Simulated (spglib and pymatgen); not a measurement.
**TlNO3 structure problem**

Space group P3₁ (No. 144); a = b = 10.274 Å, c = 7.256 Å, α = β = 90.00°, γ = 120.00°

```tsv
atom	site	symmetry	x	y	z
Tl	3a	1	0.1154	0.5716	0.3259
Tl	3a	1	0.1061	0.2220	0.9665
Tl	3a	1	0.4483	0.2069	0.2730
N	3a	1	0.1323	0.2049	0.4348
N	3a	1	0.4444	0.5705	0.1834
N	3a	1	0.7642	0.2254	0.0870
O	3a	1	0.3617	0.4329	0.2148
O	3a	1	0.4195	0.1018	0.7138
O	3a	1	0.7303	0.1396	0.2241
O	3a	1	0.5281	0.6179	0.0440
O	3a	1	0.2146	0.2393	0.5760
O	3a	1	0.7819	0.4411	0.3201
O	3a	1	0.1272	0.1045	0.3272
O	3a	1	0.0565	0.2659	0.3980
O	3a	1	0.4443	0.6663	0.2947
```

### Question
List the strongest reflections for Cu Kα radiation (λ = 1.54184 Å).

### Answer
Simulated powder pattern, Cu Kα, λ = 1.54184 Å (kinematic, ideal powder, no thermal factors, no anomalous dispersion; the 30 strongest lines at most, above 1 %, up to 2θ = 90°):

| 2θ (°) | I/Imax (%) | hkl |
|---|---|---|
| 21.19 | 100 | (2 -1 -1 1)+(1 1 -2 1) |
| 30.13 | 86 | (3 0 -3 0) |
| 30.16 | 80 | (1 1 -2 2)+(2 -1 -1 2) |
| 31.83 | 4.3 | (2 0 -2 2)+(0 2 -2 2) |
| 36.43 | 3.2 | (3 -2 -1 2)+(1 2 -3 2) |
| 37.13 | 40 | (2 2 -4 1)+(4 -2 -2 1) |
| 37.17 | 13 | (0003) |
| 43.15 | 33 | (4 -2 -2 2)+(2 2 -4 2) |
| 48.54 | 33 | (5 -4 -1 1)+(5 -1 -4 1) |
| 48.57 | 30 | (0 3 -3 3)+(3 0 -3 3) |
| 53.52 | 13 | (3 3 -6 0) |
| 53.53 | 25 | (4 1 -5 2)+(1 4 -5 2) |
| 53.58 | 9.8 | (2 -1 -1 4)+(1 1 -2 4) |
| 62.65 | 8.3 | (6 0 -6 0) |
| 62.70 | 7.3 | (2 2 -4 4)+(4 -2 -2 4) |
| 66.93 | 14 | (2 5 -7 1)+(5 2 -7 1) |
| 66.96 | 10 | (3 3 -6 3)+(6 -3 -3 3) |
| 67.01 | 5.5 | (1 1 -2 5)+(2 -1 -1 5) |
| 71.09 | 13 | (7 -2 -5 2)+(7 -5 -2 2) |
| 71.13 | 10 | (5 -4 -1 4)+(5 -1 -4 4) |
| 75.13 | 4.2 | (8 -4 -4 1)+(4 4 -8 1) |
| 75.15 | 7.9 | (0 6 -6 3)+(6 0 -6 3) |
| 75.20 | 3.6 | (4 -2 -2 5)+(2 2 -4 5) |
| 79.11 | 3.6 | (4 4 -8 2)+(8 -4 -4 2) |
| 83.02 | 6.3 | (8 -1 -7 1)+(8 -7 -1 1) |
| 83.09 | 4.8 | (4 1 -5 5)+(1 4 -5 5) |
| 86.90 | 6.4 | (6 3 -9 0)+(3 6 -9 0) |
| 86.91 | 6.0 | (1 7 -8 2)+(7 1 -8 2) |
| 86.95 | 5.5 | (2 5 -7 4)+(5 2 -7 4) |
| 87.01 | 3.6 | (0 3 -3 6)+(3 0 -3 6) |

The structure is the DFT-relaxed one (GGA, GGA+U or r2SCAN) of Materials Project entry mp-557704. By spglib and pymatgen, symprec 0.01 Å.
